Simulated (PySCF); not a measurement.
Gas-phase reaction: 4 C4H10 (isobutane) + CO2 → 5 C3H8 + 2 CO

Energies from PySCF, thermal terms from the rigid-rotor harmonic-oscillator model, ideal gas at 1 bar. The comparison is the NASA 1993 polynomial table, which mixes measured and estimated data. † marks an energy on the PBE0/def2-TZVP geometry and frequencies. MP2 freezes the core. All species are closed-shell singlets. MP2 isn't extrapolated to the basis-set limit.

MP2/def2-SVP† gives ΔH°(298 K) = 206.7 kJ.

What does HF/def2-TZVP† give, and where does the table lie?

HF/def2-TZVP†: 64.4 kJ. Table: 189.0 kJ.
